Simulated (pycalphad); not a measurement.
CALPHAD calculation (pycalphad, COST 507 light-alloy database (1999)), 1 atm. The database dates from 1999; later assessments differ in places, in temperatures and in the compounds included. Not assessed as a whole: an extrapolation from subsystems, which can miss ternary compounds. Diffusion is slow at the low end, where real alloys seldom reach equilibrium.

Question: How does the equilibrium phase assembly of Al-0.36Cu-1.17Zn (at.%) change on cooling from 827 °C to 107 °C?

Answer: 
| T (°C) | phases above | phases below |
|---|---|---|
| 653.5 | liquid | fcc + liquid |
| 628.1 | fcc + liquid | fcc |
| 344.2 | fcc | ALCU_THETA + fcc |
Changes were sought between steps of 40 K, so a narrower field can be missed.

Database names, with the compositions (at.%) that they take in these runs: ALCU_THETA: Al 67 Cu 33.
